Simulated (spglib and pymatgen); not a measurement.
An unreduced description of a crystal follows.

```
Sn(BiTe2)2
1.0
  -10.13559   -10.73195     4.16224
   -9.46322   -25.04588    11.20453
   -6.44884   -11.46148     6.52464
Bi Sn Te
2 1 4
Cartesian
 -6.79482 -13.90236   6.10513
 -4.32705  -8.11605   4.04070
-10.62876 -16.37524   7.15407
 -8.53733 -11.47139   5.40448
-21.77257 -38.84512  17.60623
-15.39695 -30.41259  14.43102
-19.16898 -32.74045  15.42824
```

**Question.** Reduce this cell to its standard setting and name the space group.

**Answer.** Trigonal, point group -3m, Pearson symbol hR7; the primitive cell holds 7 atoms. Sites, in one of the equivalent choices of origin:

Space group R-3m, hexagonal axes (No. 166); a = 4.439 Å, b = 4.439 Å, c = 43.366 Å, α = 90.00°, β = 90.00°, γ = 120.00°

```csv
atom,site,symmetry,x,y,z
Sn,3a,-3m,0.0000,0.0000,0.0000
Bi,6c,3m,0.0000,0.0000,0.4237
Te,6c,3m,0.0000,0.0000,0.1294
Te,6c,3m,0.0000,0.0000,0.2905
```

The structure is the DFT-relaxed one (GGA, GGA+U or r2SCAN) of Materials Project entry mp-38605. Analysis: spglib and pymatgen, 0.01 Å.
